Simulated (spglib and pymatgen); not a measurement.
Simulated powder pattern, Cu Kα, λ = 1.54184 Å (kinematic, ideal powder, no thermal factors, no anomalous dispersion; the 14 strongest lines at most, above 1 %, up to 2θ = 90°):

```
2θ (°)  I/Imax (%)
------  ----------
29.26           11
31.42           20
32.34           31
33.12           29
34.62          100
39.45           17
40.21           19
53.04          8.3
53.20           12
55.70           19
60.13           15
61.17           13
63.65          9.0
64.12          9.0
```

Task: To which candidate does the pattern belong?
A) GdMoC2, Pnma (No. 62), a = 5.7275 Å, b = 3.4434 Å, c = 10.8195 Å, α = β = γ = 90.00°
B) Gd2ReC2, Pnma (No. 62), a = 6.5997 Å, b = 5.1929 Å, c = 9.9902 Å, α = β = γ = 90.00°
C) Fe11Mo6C5, C2/m (No. 12), a = 10.9873 Å, b = 7.6542 Å, c = 6.5615 Å, α = γ = 90.00°, β = 120.72°
D) Nd2MoC2, P4₂/mnm (No. 136), a = b = 5.8284 Å, c = 10.3678 Å, α = β = γ = 90.00°

Result: A, GdMoC2, Pnma (No. 62), a = 5.7275 Å, b = 3.4434 Å, c = 10.8195 Å, α = β = γ = 90.00°

Other candidates: Gd2ReC2, DFT-relaxed, Materials Project mp-864979; Nd2MoC2, DFT-relaxed, Materials Project mp-603912; Fe11Mo6C5, DFT-relaxed, Materials Project mp-571055.

The structure is the DFT-relaxed one (GGA, GGA+U or r2SCAN) of Materials Project entry mp-1106263. By spglib and pymatgen, symprec 0.01 Å.
